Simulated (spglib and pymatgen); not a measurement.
Space group P2₁/m (No. 11); a = 7.690 Å, b = 13.622 Å, c = 8.175 Å, α = γ = 90.00°, β = 117.99°

| atom | site | symmetry | x | y | z |
|---|---|---|---|---|---|
| Na | 2e | m | 0.0991 | 0.7500 | 0.4044 |
| Na | 4f | 1 | 0.1098 | 0.0749 | 0.4166 |
| Na | 4f | 1 | 0.1920 | 0.5768 | 0.1171 |
| Na | 2e | m | 0.4393 | 0.2500 | 0.7393 |
| Na | 2e | m | 0.2326 | 0.2500 | 0.1455 |
| Al | 4f | 1 | 0.5876 | 0.0885 | 0.1609 |
| Sb | 4f | 1 | 0.5303 | 0.1016 | 0.4641 |
| Sb | 4f | 1 | 0.2233 | 0.0789 | 0.8498 |
| Sb | 2e | m | 0.8029 | 0.2500 | 0.1615 |

### Question
Compute the powder pattern for Fe Kα radiation (λ = 1.93735 Å).

### Answer
Simulated powder pattern, Fe Kα, λ = 1.93735 Å (kinematic, ideal powder, no thermal factors, no anomalous dispersion; the 30 strongest lines at most, above 1 %, up to 2θ = 90°):

```csv
2θ (°),d (Å),I/Imax (%),hkl
16.40,6.790,33,(100)
27.46,4.082,100,(101)
27.49,4.077,100,(-1 0 2)
29.19,3.845,70,(-2 0 1)
29.20,3.843,27,(031)
29.74,3.774,43,(130)
29.75,3.773,66,(-1 3 1)
36.66,3.080,13,(041)
37.11,3.044,22,(140)
38.55,2.934,79,(-2 3 1)
40.10,2.825,92,(032)
41.74,2.719,34,(230)
41.77,2.717,20,(-2 3 2)
43.17,2.633,29,(201)
47.48,2.406,41,(003)
50.34,2.278,21,(231)
50.38,2.276,40,(-2 3 3)
50.51,2.270,51,(060)
50.68,2.263,22,(300)
50.73,2.261,17,(-3 0 3)
52.11,2.206,15,(-3 3 2)
57.13,2.026,16,(330)
57.18,2.024,23,(-3 3 3)
58.45,1.984,20,(161)
58.47,1.984,21,(-1 6 2)
59.41,1.955,16,(-2 6 1)+(222)
64.16,1.824,18,(-1 3 4)
66.35,1.770,19,(-4 3 2)
71.83,1.651,21,(063)
89.50,1.376,14,(035)
```

Structure: Materials Project mp-28267, relaxed with DFT. By spglib and pymatgen, symprec 0.01 Å.
